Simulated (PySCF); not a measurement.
Gas-phase reaction: 2 SiF(OH)₃ + SiF₄ + 2 H₂O ⇌ 3 SiH₂F₂ + 4 HO₂

Computed with PySCF (xtb for GFN2) and rigid-rotor harmonic-oscillator thermochemistry at 1 bar. † marks an energy on the PBE0/def2-TZVP geometry and frequencies; other levels use their own. Open shells (unrestricted): HO₂ (multiplicity 2); the rest are closed-shell singlets. GFN2 has no spin-polarisation term. SiF(OH)₃: computed as isolated molecules; such fragments, hydroxides, amides, oligomers or adducts are transient or little studied in the gas.

r2SCAN/def2-TZVP† gives ΔH°(298 K) = 2482 kJ.

### Question
What do ωB97X-V/def2-TZVP†, PBE0/def2-QZVP†, GFN2-xTB give?

### Answer
ωB97X-V/def2-TZVP†: 2461 kJ; PBE0/def2-QZVP†: 2495 kJ; GFN2-xTB: 2445 kJ. For scale, ΔH°(298 K) is 2482 kJ at this level, 2536 kJ at ωB97M-V/def2-TZVP†, and runs from 2200 to 2802 kJ over the 20 levels computed.
